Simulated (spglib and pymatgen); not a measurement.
Space group P4/mmm (No. 123); a = 4.0735 Å, b = 4.0735 Å, c = 6.1536 Å, α = 90.00°, β = 90.00°, γ = 90.00°

```csv
atom,site,symmetry,x,y,z
K,1a,4/mmm,0.0000,0.0000,0.0000
La,1d,4/mmm,0.5000,0.5000,0.5000
F,4i,2mm.,0.0000,0.5000,0.2836
```

Question: With the formal charges K +1, La +3, F -1, give the electrostatic site potentials and the Ewald energy per formula unit.

Answer: Ewald energy -65.10 eV per KLaF4 (-6281 kJ/mol). Potentials: K (1a) -11.59 V, La (1d) -25.49 V, F (4i) 10.53 V (zero of potential: the cell average). This is the point-charge term alone, without repulsion, polarisation or covalency.

Structure: Materials Project mp-1223447, relaxed with DFT. Analysis: spglib and pymatgen, 0.01 Å.
